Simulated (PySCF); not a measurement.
Gas-phase reaction: SbF3 + 2 H + CHF2 → SbF5 + CH3

Method: PySCF energies plus ideal-gas RRHO corrections (1 bar). † marks an energy on the PBE0/def2-TZVP geometry and frequencies. MP2 and CCSD(T) freeze the core. Open shells (unrestricted): H (multiplicity 2), CHF2 (multiplicity 2), CH3 (multiplicity 2); the rest are closed-shell singlets. Sb: scalar-relativistic def2 core potential, no spin-orbit coupling. CHF2: computed as isolated molecules; such fragments, hydroxides, amides, oligomers or adducts are transient or little studied in the gas. MP2 isn't extrapolated to the basis-set limit; its ΔH°(298 K) is -403.6 kJ in def2-SVP and -440.8 kJ in def2-TZVPP. CCSD(T) isn't extrapolated to the basis-set limit; its ΔH°(298 K) is -401.2 kJ in def2-SVP and -461.3 kJ in def2-TZVPP. The harmonic model lacks anharmonicity and excited electronic states, which grow with temperature; levels with a mode under 35 cm⁻¹ are left out. Soft modes under 120 cm⁻¹ make the harmonic entropy rough for SbF5.

ΔH° and ΔS° at 298 K: CCSD(T)/def2-SVP† -401 kJ, -248 J/K; M06-2X/def2-TZVP† -466 kJ, -248 J/K; MP2/def2-SVP† -404 kJ, -248 J/K.

Problem. With the heat capacities included, give log10 K (1 bar) at 600, 1000, 1600, 2000, 2500 K from CCSD(T)/def2-SVP†, M06-2X/def2-TZVP†, MP2/def2-SVP†.

Solution. 
```csv
T (K),CCSD(T)/def2-SVP†,M06-2X/def2-TZVP†,MP2/def2-SVP†
600,21.9,27.5,22.1
1000,7.8,11.2,8.0
1600,-0.1,2.0,0.0
2000,-2.8,-1.1,-2.7
2500,-4.9,-3.6,-4.8
```
